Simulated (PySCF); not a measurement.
Gas-phase reaction: B(OH)3 → B + 3 OH

Energies from PySCF (xtb for GFN2), thermal terms from the rigid-rotor harmonic-oscillator model, ideal gas at 1 bar. † marks an energy on the PBE0/def2-TZVP geometry and frequencies; other levels use their own. MP2 and CCSD(T) freeze the core. Open shells (unrestricted): B (multiplicity 2, electronic degeneracy 6), OH (multiplicity 2, electronic degeneracy 4); the rest are closed-shell singlets. GFN2 has no spin-polarisation term. Spin-orbit splitting is ignored; it lowers the true energy and changes the entropy of B, OH. MP2 isn't extrapolated to the basis-set limit; its ΔH°(298 K) is 1753.0 kJ in def2-SVP and 1752.2 kJ in def2-TZVPP. CCSD(T) isn't extrapolated to the basis-set limit; its ΔH°(298 K) is 1650.5 kJ in def2-SVP and 1644.2 kJ in def2-TZVPP. The harmonic model lacks anharmonicity and excited electronic states, which grow with temperature; levels with a mode under 35 cm⁻¹ are left out. Internal rotation in B(OH)3 is treated as a harmonic vibration of one conformer, which makes the entropy rough.

```json
[
 {"level": "BLYP/def2-TZVP†", "ΔE electronic, kJ": "1688", "ΔH°(298 K), kJ": "1644", "ΔS°(298 K), J/K": "435", "ΔG°(1600 K), kJ": "936"},
 {"level": "CCSD(T)/def2-SVP†", "ΔE electronic, kJ": "1694", "ΔH°(298 K), kJ": "1650", "ΔS°(298 K), J/K": "435", "ΔG°(1600 K), kJ": "942"},
 {"level": "GFN2-xTB", "ΔE electronic, kJ": "2240", "ΔH°(298 K), kJ": "2201", "ΔS°(298 K), J/K": "433", "ΔG°(1600 K), kJ": "1499"},
 {"level": "HF/def2-TZVP†", "ΔE electronic, kJ": "1341", "ΔH°(298 K), kJ": "1297", "ΔS°(298 K), J/K": "435", "ΔG°(1600 K), kJ": "588"},
 {"level": "MP2/def2-TZVPP†", "ΔE electronic, kJ": "1796", "ΔH°(298 K), kJ": "1752", "ΔS°(298 K), J/K": "435", "ΔG°(1600 K), kJ": "1044"},
 {"level": "PBE/def2-SVP", "ΔE electronic, kJ": "1827", "ΔH°(298 K), kJ": "1783", "ΔS°(298 K), J/K": "434", "ΔG°(1600 K), kJ": "1078"},
 {"level": "ωB97X-V/def2-TZVP†", "ΔE electronic, kJ": "1721", "ΔH°(298 K), kJ": "1677", "ΔS°(298 K), J/K": "435", "ΔG°(1600 K), kJ": "968"}
]
```
ΔH° is lowest at HF/def2-TZVP† and highest at GFN2-xTB. No reference value is set beside these.
